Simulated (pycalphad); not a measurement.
CALPHAD calculation (pycalphad, COST 507 light-alloy database (1999)), 1 atm. The database dates from 1999; later assessments differ in places, in temperatures and in the compounds included. Phase fractions are per mole of atoms.

### Question
Give the equilibrium state of Al-22.77Zn (wt.%) at 617 °C.

### Answer
```
T = 890.00 K, P = 101325 Pa, N = 1 mol of atoms
G = -38192 J/mol, H = 26471 J/mol, S = 72.65 J/(mol K)  (SER reference)
chemical potentials (J/mol): Al -35612, Zn -59389
phase             fraction      x(Al)      x(Zn)
LIQUID              0.8411     0.8802     0.1198
FCC_A1              0.1589     0.9512     0.0488
```

### Question
Give the equilibrium state of Al-22.77Zn (wt.%) at 217 °C.

### Answer
FCC_A1, fraction 0.959, with 15.5 Zn wt.%; HCP_ZN, fraction 0.041, with 99.67 Zn wt.%.

FCC_A1 is fcc; HCP_ZN is hcp (Zn).
